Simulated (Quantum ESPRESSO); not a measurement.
# E(θ) between the sublattices of Mn3Sb

Wanted: bilinear and biquadratic couplings of Mn3Sb from constrained non-collinear runs.

Program: Quantum ESPRESSO 7.5. Level of theory: LDA; plane waves with GBRV 1.5 LDA potentials, no spin-orbit coupling. Results are calculated unless marked as measured.

## (1) The starting structure

It takes space group Pm-3m (No. 221, cubic). Conventional cell: a = 4.002 Å, b = 4.002 Å, c = 4.002 Å, α = 90.00°, β = 90.00°, γ = 90.00°. Mn has 4 Sb at 2.83 Å and 8 Mn at 2.83 Å nearest. Nearest to Sb lie 12 Mn at 2.83 Å. Farther neighbours are not listed.

The cell comes from the Crystallography Open Database.

## (2) The collinear order that defines the sublattices

Typed as ferri ++-. 

pw.in reads:

```
&CONTROL
  calculation = 'scf'
  prefix = 'pwscf'
  outdir = './tmp'
  pseudo_dir = './pseudo'
  disk_io = 'nowf'
/
&SYSTEM
  ibrav = 0
  celldm(1) = 8
  nat = 4
  ntyp = 3
  ecutwfc = 34
  ecutrho = 238
  nbnd = 41
  occupations = 'smearing'
  smearing = 'fd'
  degauss = 0.00999582
  nspin = 2
  starting_magnetization(1) = 0.2333
  starting_magnetization(2) = -0.2333
  starting_magnetization(3) = 0
/
&ELECTRONS
  conv_thr = 4d-08
  electron_maxstep = 150
  mixing_beta = 0.3
/
ATOMIC_SPECIES
Mn1    54.9380 mn_lda_v1.5.uspp.F.UPF
Mn2    54.9380 mn_lda_v1.5.uspp.F.UPF
Sb    121.7600 sb_lda_v1.4.uspp.F.UPF
CELL_PARAMETERS alat
   0.9452646291144    0.0000000000000    0.0000000000000
   0.0000000000000    0.9452646291144    0.0000000000000
   0.0000000000000    0.0000000000000    0.9452646291144
ATOMIC_POSITIONS crystal
Mn1     0.0000000000    0.5000000000    0.5000000000
Mn1     0.5000000000    0.0000000000    0.5000000000
Mn2     0.5000000000    0.5000000000    0.0000000000
Sb      0.0000000000    0.0000000000    0.0000000000
K_POINTS automatic
4 4 4 0 0 0
```

Started as:

```console
> OMP_NUM_THREADS=1 mpirun -n 4 pw.x -nk 4 -in pw.in > pw.out
```

What it wrote:

```text
Program PWSCF v.7.5 starts

     Message from routine setup:
     using ibrav=0 with symmetry is DISCOURAGED, use correct ibrav instead

     K-points division:     npool     =       4
     Subspace diagonalization in iterative solution of the eigenvalue problem:

     G-vector sticks info
     --------------------
     sticks:   dense  smooth     PW     G-vecs:    dense   smooth      PW
     Sum        1085     613    193                26865    11513    2103

     Using Slab Decomposition

     bravais-lattice index     =            0
     lattice parameter (alat)  =       8.0000  a.u.
     unit-cell volume          =     432.4443 (a.u.)^3
     number of atoms/cell      =            4
     number of atomic types    =            3
     number of electrons       =        60.00
     number of Kohn-Sham states=           41
     kinetic-energy cutoff     =      34.0000  Ry
     charge density cutoff     =     238.0000  Ry
     scf convergence threshold =      4.0E-08
     mixing beta               =       0.3000
     number of iterations used =            8  plain     mixing
     Exchange-correlation=  SLA  PZ   NOGX NOGC
                           (   1   1   0   0   0   0   0)

     celldm(1)=   8.000000  celldm(2)=   0.000000  celldm(3)=   0.000000
     celldm(4)=   0.000000  celldm(5)=   0.000000  celldm(6)=   0.000000

     crystal axes: (cart. coord. in units of alat)
               a(1) = (   0.945265   0.000000   0.000000 )
               a(2) = (   0.000000   0.945265   0.000000 )
               a(3) = (   0.000000   0.000000   0.945265 )

     reciprocal axes: (cart. coord. in units 2 pi/alat)
               b(1) = (  1.057905  0.000000  0.000000 )
               b(2) = (  0.000000  1.057905  0.000000 )
               b(3) = (  0.000000  0.000000  1.057905 )

     PseudoPot. # 1 for Mn read from file:
     mn_lda_v1.5.uspp.F.UPF
     Pseudo is Ultrasoft + core correction, Zval = 15.0
     Generated by new atomic code, or converted to UPF format
     Using radial grid of  859 points,  6 beta functions with:
                l(1) =   0
                l(2) =   0
                l(3) =   1
                l(4) =   1
                l(5) =   2
                l(6) =   2
     Q(r) pseudized with  8 coefficients,  rinner =    0.950   0.950   0.950
                                                       0.950   0.950

     PseudoPot. # 2 for Mn read from file:
     mn_lda_v1.5.uspp.F.UPF
     Pseudo is Ultrasoft + core correction, Zval = 15.0
     Generated by new atomic code, or converted to UPF format
     Using radial grid of  859 points,  6 beta functions with:
                l(1) =   0
                l(2) =   0
                l(3) =   1
                l(4) =   1
                l(5) =   2
                l(6) =   2
     Q(r) pseudized with  8 coefficients,  rinner =    0.950   0.950   0.950
                                                       0.950   0.950

     PseudoPot. # 3 for Sb read from file:
     sb_lda_v1.4.uspp.F.UPF
     Pseudo is Ultrasoft + core correction, Zval = 15.0
     Generated by new atomic code, or converted to UPF format
     Using radial grid of  891 points,  6 beta functions with:
                l(1) =   0
                l(2) =   0
                l(3) =   1
                l(4) =   1
                l(5) =   2
                l(6) =   2
     Q(r) pseudized with  8 coefficients,  rinner =    1.350   1.350   1.350
                                                       1.350   1.350

     atomic species   valence    mass     pseudopotential
     Mn1              15.00    54.93800     Mn( 1.00)
     Mn2              15.00    54.93800     Mn( 1.00)
     Sb               15.00   121.76000     Sb( 1.00)

     Starting magnetic structure
     atomic species   magnetization
     Mn1             0.233
     Mn2            -0.233
     Sb              0.000

     16 Sym. Ops., with inversion, found

   Cartesian axes

     site n.     atom                  positions (alat units)
         1        Mn1    tau(   1) = (   0.0000000   0.4726323   0.4726323  )
         2        Mn1    tau(   2) = (   0.4726323   0.0000000   0.4726323  )
         3        Mn2    tau(   3) = (   0.4726323   0.4726323   0.0000000  )
         4        Sb     tau(   4) = (   0.0000000   0.0000000   0.0000000  )

     number of k points=    18  Fermi-Dirac smearing, width (Ry)=  0.0100
                       cart. coord. in units 2pi/alat
        k(    1) = (   0.0000000   0.0000000   0.0000000), wk =   0.0156250
        k(    2) = (   0.0000000   0.0000000   0.2644762), wk =   0.0312500
        k(    3) = (   0.0000000   0.0000000  -0.5289524), wk =   0.0156250
        k(    4) = (   0.0000000   0.2644762   0.2644762), wk =   0.1250000
        k(    5) = (   0.0000000   0.2644762  -0.5289524), wk =   0.0625000
        [... 13 further k-points ...]

     Dense  grid:    26865 G-vectors     FFT dimensions: (  40,  40,  40)

     Smooth grid:    11513 G-vectors     FFT dimensions: (  30,  30,  30)

     Check: negative core charge=   -0.000033
     Generating pointlists ...
     new r_m :   0.2757 (alat units)  2.2057 (a.u.) for type    1
     new r_m :   0.2757 (alat units)  2.2057 (a.u.) for type    2
     new r_m :   0.2757 (alat units)  2.2057 (a.u.) for type    3

     Initial potential from superposition of free atoms

     starting charge      57.4998, renormalised to      60.0000
     Starting wfcs are   48 randomized atomic wfcs

     Self-consistent Calculation

     iteration #  1     ecut=    34.00 Ry     beta= 0.30
     Davidson diagonalization with overlap
     ethr =  1.00E-02,  avg # of iterations =  2.8

     total energy              =    -816.64299600 Ry
     estimated scf accuracy    <       6.79275387 Ry

     total magnetization       =     2.21 Bohr mag/cell
     absolute magnetization    =     7.12 Bohr mag/cell

     iteration #  2     ecut=    34.00 Ry     beta= 0.30
     Davidson diagonalization with overlap
     ethr =  1.00E-02,  avg # of iterations =  2.9

     total energy              =    -817.74164201 Ry
     estimated scf accuracy    <       1.31900425 Ry

     total magnetization       =     3.82 Bohr mag/cell
     absolute magnetization    =     9.07 Bohr mag/cell

     iteration #  3     ecut=    34.00 Ry     beta= 0.30
     Davidson diagonalization with overlap
     ethr =  2.20E-03,  avg # of iterations =  2.2

     total energy              =    -817.66272604 Ry
     estimated scf accuracy    <       6.38747521 Ry

     total magnetization       =     2.56 Bohr mag/cell
     absolute magnetization    =     6.84 Bohr mag/cell

     [... further iterations left out ...]

     iteration # 12     ecut=    34.00 Ry     beta= 0.30
     Davidson diagonalization with overlap
     ethr =  5.38E-09,  avg # of iterations =  2.2

     total energy              =    -818.02136836 Ry
     estimated scf accuracy    <       0.00000083 Ry

     total magnetization       =     2.58 Bohr mag/cell
     absolute magnetization    =     9.35 Bohr mag/cell

     iteration # 13     ecut=    34.00 Ry     beta= 0.30
     Davidson diagonalization with overlap
     ethr =  1.39E-09,  avg # of iterations =  2.0

     total energy              =    -818.02136891 Ry
     estimated scf accuracy    <       0.00000032 Ry

     total magnetization       =     2.58 Bohr mag/cell
     absolute magnetization    =     9.35 Bohr mag/cell

     iteration # 14     ecut=    34.00 Ry     beta= 0.30
     Davidson diagonalization with overlap
     ethr =  5.38E-10,  avg # of iterations =  2.6

     total energy              =    -818.02136922 Ry
     estimated scf accuracy    <       0.00000005 Ry

     total magnetization       =     2.58 Bohr mag/cell
     absolute magnetization    =     9.34 Bohr mag/cell

     iteration # 15     ecut=    34.00 Ry     beta= 0.30
     Davidson diagonalization with overlap
     ethr =  8.53E-11,  avg # of iterations =  2.2

     Magnetic moment per site  (integrated on atomic sphere of radius R)
     atom   1 (R=0.276)  charge= 13.8706  magn=  2.8738
     atom   2 (R=0.276)  charge= 13.8706  magn=  2.8738
     atom   3 (R=0.276)  charge= 13.8423  magn= -3.1955
     atom   4 (R=0.276)  charge= 12.6533  magn= -0.0186

     End of self-consistent calculation

     [... lines left out ...]
     the Fermi energy is    14.9623 ev

!    total energy              =    -818.02136926 Ry
     estimated scf accuracy    <       0.00000002 Ry
     smearing contrib. (-TS)   =      -0.02064156 Ry
     internal energy E=F+TS    =    -818.00072770 Ry

     The total energy is F=E-TS. E is the sum of the following terms:
     one-electron contribution =    -362.84335157 Ry
     hartree contribution      =     212.72281548 Ry
     xc contribution           =    -122.21608076 Ry
     ewald contribution        =    -545.66411084 Ry

     total magnetization       =     2.58 Bohr mag/cell
     absolute magnetization    =     9.34 Bohr mag/cell

     convergence has been achieved in  15 iterations

=------------------------------------------------------------------------------=
   JOB DONE.
=------------------------------------------------------------------------------=
```

It took 16 s on 4 MPI ranks of Arm Neoverse V1, shared host; peak memory 0.36 GiB.

Spin moment in the atom's sphere by atom:

| atom | spin moment in the atom's sphere (μB) |
| --- | --- |
| Mn1 | 2.87 |
| Mn2 | 2.87 |
| Mn3 | -3.20 |
| Sb4 | -0.02 |

Numbers from this step:

```
smearing term TS       : 0.2808 eV
magnetization          : 2.578 μB
absolute magnetization : 9.342 μB
final state            : ferrimagnetic
```

## (3) The parallel state in the same cell

This run has no penalty. It is needed because the penalty of the later runs acts on every atom: an induced moment is typed with its parallel value times cos(θ/2) along z and its opposed value times sin(θ/2) along x, rounded to 0.01 μB.

pw.in reads:

```
&CONTROL
  calculation = 'scf'
  prefix = 'pwscf'
  outdir = './tmp'
  pseudo_dir = './pseudo'
  disk_io = 'nowf'
/
&SYSTEM
  ibrav = 0
  celldm(1) = 8
  nat = 4
  ntyp = 2
  ecutwfc = 34
  ecutrho = 238
  nbnd = 45
  occupations = 'smearing'
  smearing = 'fd'
  degauss = 0.00999582
  nspin = 2
  starting_magnetization(1) = 0.2333
  starting_magnetization(2) = 0
/
&ELECTRONS
  conv_thr = 4d-08
  electron_maxstep = 150
  mixing_beta = 0.3
/
ATOMIC_SPECIES
Mn     54.9380 mn_lda_v1.5.uspp.F.UPF
Sb    121.7600 sb_lda_v1.4.uspp.F.UPF
CELL_PARAMETERS alat
   0.9452646291144    0.0000000000000    0.0000000000000
   0.0000000000000    0.9452646291144    0.0000000000000
   0.0000000000000    0.0000000000000    0.9452646291144
ATOMIC_POSITIONS crystal
Mn      0.0000000000    0.5000000000    0.5000000000
Mn      0.5000000000    0.0000000000    0.5000000000
Mn      0.5000000000    0.5000000000    0.0000000000
Sb      0.0000000000    0.0000000000    0.0000000000
K_POINTS automatic
4 4 4 0 0 0
```

What it wrote:

```text
     [... lines left out ...]
Program PWSCF v.7.5 starts
     [... lines left out ...]
     number of atoms/cell      =            4
     [... lines left out ...]
     number of electrons       =        60.00
     number of Kohn-Sham states=           45
     kinetic-energy cutoff     =      34.0000  Ry
     charge density cutoff     =     238.0000  Ry
     scf convergence threshold =      4.0E-08
     [... lines left out ...]
     48 Sym. Ops., with inversion, found
     [... lines left out ...]
     number of k points=    10  Fermi-Dirac smearing, width (Ry)=  0.0100
     [... lines left out ...]
     iteration # 12     ecut=    34.00 Ry     beta= 0.30
     [... lines left out ...]
     Magnetic moment per site  (integrated on atomic sphere of radius R)
     atom   1 (R=0.276)  charge= 13.8754  magn=  2.6203
     atom   2 (R=0.276)  charge= 13.8754  magn=  2.6203
     atom   3 (R=0.276)  charge= 13.8754  magn=  2.6203
     atom   4 (R=0.276)  charge= 12.6215  magn= -0.1217
     [... lines left out ...]
     the Fermi energy is    14.7864 ev
!    total energy              =    -818.00518320 Ry
     estimated scf accuracy    <       0.00000002 Ry
     smearing contrib. (-TS)   =      -0.02242517 Ry
     [... lines left out ...]
     total magnetization       =     7.83 Bohr mag/cell
     absolute magnetization    =     8.20 Bohr mag/cell
     convergence has been achieved in  12 iterations
```

It took 9.2 s on 4 MPI ranks; peak memory 0.34 GiB.

Spin moment in the atom's sphere by atom:

| atom | spin moment in the atom's sphere (μB) |
| --- | --- |
| Mn1 | 2.62 |
| Mn2 | 2.62 |
| Mn3 | 2.62 |
| Sb4 | -0.12 |

Numbers from this step:

```
smearing term TS       : 0.3051 eV
magnetization          : 7.829 μB
absolute magnetization : 8.204 μB
final state            : ferromagnetic
```

## (4) Angle 0°, no penalty

The two sets tilt by half the angle to either side of z. A collinear state is stationary and needs no penalty.

pw.in: that of step 3 with these lines changed.

```diff
@@ -14,3 +14,3 @@
   ecutrho = 238
-  nbnd = 45
+  nbnd = 78
   occupations = 'smearing'
@@ -18,4 +18,6 @@
   degauss = 0.00999582
-  nspin = 2
-  starting_magnetization(1) = 0.2333
+  noncolin = .true.
+  starting_magnetization(1) = 0.1987
+  angle1(1) = 0
+  angle2(1) = 0
   starting_magnetization(2) = 0
```

What it wrote:

```text
[banner, memory and clock lines left out]
Program PWSCF v.7.5 starts

     Message from routine setup:
     using ibrav=0 with symmetry is DISCOURAGED, use correct ibrav instead

     bravais-lattice index     =            0
     lattice parameter (alat)  =       8.0000  a.u.
     unit-cell volume          =     432.4443 (a.u.)^3
     number of atoms/cell      =            4
     number of atomic types    =            2
     number of electrons       =        60.00
     number of Kohn-Sham states=           78
     kinetic-energy cutoff     =      34.0000  Ry
     charge density cutoff     =     238.0000  Ry
     scf convergence threshold =      4.0E-08
     mixing beta               =       0.3000
     number of iterations used =            8  plain     mixing
     Exchange-correlation=  SLA  PZ   NOGX NOGC
                           (   1   1   0   0   0   0   0)
     Noncollinear calculation without spin-orbit

     [... lines left out ...]
     PseudoPot. # 1 for Mn read from file:
     mn_lda_v1.5.uspp.F.UPF
     Pseudo is Ultrasoft + core correction, Zval = 15.0

     PseudoPot. # 2 for Sb read from file:
     sb_lda_v1.4.uspp.F.UPF
     Pseudo is Ultrasoft + core correction, Zval = 15.0

     atomic species   valence    mass     pseudopotential
     Mn               15.00    54.93800     Mn( 1.00)
     Sb               15.00   121.76000     Sb( 1.00)

     16 Sym. Ops., with inversion, found

   Cartesian axes

     site n.     atom                  positions (alat units)
         1        Mn     tau(   1) = (   0.0000000   0.4726323   0.4726323  )
         2        Mn     tau(   2) = (   0.4726323   0.0000000   0.4726323  )
         3        Mn     tau(   3) = (   0.4726323   0.4726323   0.0000000  )
         4        Sb     tau(   4) = (   0.0000000   0.0000000   0.0000000  )

     number of k points=    18  Fermi-Dirac smearing, width (Ry)=  0.0100

     Dense  grid:    26865 G-vectors     FFT dimensions: (  40,  40,  40)

     Smooth grid:    11513 G-vectors     FFT dimensions: (  30,  30,  30)

     Check: negative core charge=   -0.000033
     Generating pointlists ...
     new r_m :   0.2757 (alat units)  2.2057 (a.u.) for type    1
     new r_m :   0.2757 (alat units)  2.2057 (a.u.) for type    2

     Initial potential from superposition of free atoms

     starting charge      57.4998, renormalised to      60.0000

     atom number    1 relative position :    0.0000   0.4726   0.4726
     charge :    14.143679  (integrated on a sphere of radius 0.276)
     magnetization :          0.000000    0.000000    2.784758
     magnetization/charge:    0.000000    0.000000    0.196891
     polar coord.: r, theta, phi [deg] :     2.784758    0.000000  360.000000

     atom number    2 relative position :    0.4726   0.0000   0.4726
     charge :    14.143679  (integrated on a sphere of radius 0.276)
     magnetization :          0.000000    0.000000    2.784758
     magnetization/charge:    0.000000    0.000000    0.196891
     polar coord.: r, theta, phi [deg] :     2.784758    0.000000  360.000000

     atom number    3 relative position :    0.4726   0.4726   0.0000
     charge :    14.143679  (integrated on a sphere of radius 0.276)
     magnetization :          0.000000    0.000000    2.784758
     magnetization/charge:    0.000000    0.000000    0.196891
     polar coord.: r, theta, phi [deg] :     2.784758    0.000000  360.000000

     atom number    4 relative position :    0.0000   0.0000   0.0000
     charge :    13.055370  (integrated on a sphere of radius 0.276)
     magnetization :          0.000000    0.000000    0.067938
     magnetization/charge:    0.000000    0.000000    0.005204
     polar coord.: r, theta, phi [deg] :     0.067938    0.000000  360.000000

     Starting wfcs are   96 randomized atomic wfcs

     Self-consistent Calculation

     iteration #  1     ecut=    34.00 Ry     beta= 0.30
     Davidson diagonalization with overlap
     ethr =  1.00E-02,  avg # of iterations =  3.0

     total energy              =    -816.54950472 Ry
     estimated scf accuracy    <       7.01941423 Ry

     total magnetization       =     0.00    -0.00     5.47 Bohr mag/cell
     absolute magnetization    =     5.63 Bohr mag/cell

     [... further iterations left out ...]

     iteration # 17     ecut=    34.00 Ry     beta= 0.30
     Davidson diagonalization with overlap
     ethr =  7.71E-10,  avg # of iterations =  1.8

     atom number    1 relative position :    0.0000   0.4726   0.4726
     charge :    13.875492  (integrated on a sphere of radius 0.276)
     magnetization :          0.000000    0.000000    2.620089
     magnetization/charge:    0.000000    0.000000    0.188829
     polar coord.: r, theta, phi [deg] :     2.620089    0.000000  360.000000

     atom number    2 relative position :    0.4726   0.0000   0.4726
     charge :    13.875492  (integrated on a sphere of radius 0.276)
     magnetization :          0.000000    0.000000    2.620089
     magnetization/charge:    0.000000    0.000000    0.188829
     polar coord.: r, theta, phi [deg] :     2.620089    0.000000  360.000000

     atom number    3 relative position :    0.4726   0.4726   0.0000
     charge :    13.875467  (integrated on a sphere of radius 0.276)
     magnetization :         -0.000000    0.000000    2.619852
     magnetization/charge:   -0.000000    0.000000    0.188812
     polar coord.: r, theta, phi [deg] :     2.619852    0.000000  360.000000

     atom number    4 relative position :    0.0000   0.0000   0.0000
     charge :    12.621446  (integrated on a sphere of radius 0.276)
     magnetization :         -0.000000    0.000000   -0.121718
     magnetization/charge:   -0.000000    0.000000   -0.009644
     polar coord.: r, theta, phi [deg] :     0.121718  180.000000  360.000000

     End of self-consistent calculation

     [... lines left out ...]
     the Fermi energy is    14.7860 ev

!    total energy              =    -818.00518319 Ry
     estimated scf accuracy    <       0.00000003 Ry
     smearing contrib. (-TS)   =      -0.02242498 Ry
     internal energy E=F+TS    =    -817.98275821 Ry

     The total energy is F=E-TS. E is the sum of the following terms:
     one-electron contribution =    -362.99180452 Ry
     hartree contribution      =     212.79495843 Ry
     xc contribution           =    -122.12180127 Ry
     ewald contribution        =    -545.66411084 Ry

     total magnetization       =    -0.00    -0.00     7.83 Bohr mag/cell
     absolute magnetization    =     8.20 Bohr mag/cell

     convergence has been achieved in  17 iterations
```

Run time: 39 s. Hardware: 4 MPI ranks; peak memory 0.45 GiB.

Spin moment in the atom's sphere by atom:

| atom | x (μB) | y (μB) | z (μB) | size |
| --- | --- | --- | --- | --- |
| Mn1 | 0.00 | 0.00 | 2.62 | 2.62 |
| Mn2 | 0.00 | 0.00 | 2.62 | 2.62 |
| Mn3 | 0.00 | 0.00 | 2.62 | 2.62 |
| Sb4 | 0.00 | 0.00 | -0.12 | 0.12 |

This step gave:

```yaml
smearing_term_ts: 0.3051 eV
magnetization: 0, 0, 7.828 μB
absolute_magnetization: 8.203 μB
final_state: ferromagnetic
```

[end of part 1 of 2]

[Logs and program files are shortened in this print: banners, set-up blocks, solver, clock and traceback lines can be left out without a mark of their own.]

[Logs are printed without paths, hosts, clocks, repeated set-up lines and the standing remarks that a program may print on its own settings, such as how far it seeks lower states.]

[Hosts, paths, dates, database ids (printed as entryN), source tags and the programs' standing remarks are cut or masked in the printed files.]

[Where a cell is said to come from a database of computed structures, the database is the Materials Project.]
